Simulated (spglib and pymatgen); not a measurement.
## Nb$_{6}$Co$_{16}$Si$_{7}$ structure problem

```cif
data_Co64Nb24Si28
_chemical_formula_sum 'Nb24 Co64 Si28'
_space_group_name_H-M_alt 'Fm-3m'
_space_group_IT_number 225
_space_group_name_Hall '-F 4 2 3'
_cell_length_a 11.10910
_cell_length_b 11.10910
_cell_length_c 11.10910
_cell_angle_alpha 90.000
_cell_angle_beta 90.000
_cell_angle_gamma 90.000
loop_
_atom_site_label
_atom_site_type_symbol
_atom_site_symmetry_multiplicity
_atom_site_Wyckoff_symbol
_atom_site_fract_x
_atom_site_fract_y
_atom_site_fract_z
_atom_site_occupancy
Nb1 Nb 24 e 0.00000 0.00000 0.20402 1
Co1 Co 32 f 0.16723 0.16723 0.16723 1
Co2 Co 32 f 0.38129 0.38129 0.38129 1
Si1 Si 4 b 0.50000 0.50000 0.50000 1
Si2 Si 24 d 0.00000 0.25000 0.25000 1
```

Task: Which lines does a powder of this crystal give with Mo Kα radiation (λ = 0.71073 Å)?

Result: Simulated powder pattern, Mo Kα, λ = 0.71073 Å (kinematic, ideal powder, no thermal factors, no anomalous dispersion; the 30 strongest lines at most, above 1 %, up to 2θ = 45°):

| 2θ (°) | d (Å) | I/Imax (%) | hkl |
|---|---|---|---|
| 12.72 | 3.207 | 21 | (222) |
| 16.03 | 2.549 | 7.3 | (331) |
| 16.45 | 2.484 | 7.4 | (420) |
| 18.03 | 2.268 | 24 | (422) |
| 19.14 | 2.138 | 100 | (511)+(333) |
| 20.85 | 1.964 | 94 | (440) |
| 21.82 | 1.878 | 15 | (531) |
| 22.13 | 1.852 | 18 | (600)+(442) |
| 23.34 | 1.757 | 5.2 | (620) |
| 24.22 | 1.694 | 7.2 | (533) |
| 26.41 | 1.556 | 5.4 | (551)+(711) |
| 28.45 | 1.446 | 15 | (731)+(553) |
| 29.65 | 1.389 | 5.4 | (800) |
| 30.36 | 1.357 | 5.8 | (733) |
| 31.50 | 1.309 | 23 | (822)+(660) |
| 32.17 | 1.283 | 14 | (555)+(751) |
| 33.89 | 1.219 | 11 | (753)+(911) |
| 34.10 | 1.212 | 7.2 | (842) |
| 35.53 | 1.165 | 8.8 | (931) |
| 36.53 | 1.134 | 9.0 | (844) |
| 37.12 | 1.117 | 20 | (933)+(771) |
| 37.31 | 1.111 | 3.3 | (860)+(10 0 0) |
| 38.08 | 1.089 | 3.5 | (10 2 0)+(862) |
| 38.65 | 1.074 | 15 | (951)+(773) |
| 38.83 | 1.069 | 3.8 | (666)+(10 2 2) |
| 40.31 | 1.031 | 3.4 | (10 4 0)+(864) |
| 42.44 | 0.982 | 3.2 | (880) |
| 42.95 | 0.971 | 5.2 | (11 3 1)+(971) |
| 43.13 | 0.967 | 6.1 | (882)+(10 4 4) |
| 44.48 | 0.939 | 3.3 | (10 6 2) |

Structure: Materials Project mp-541938, relaxed with DFT. Worked out with spglib and pymatgen to 0.01 Å.
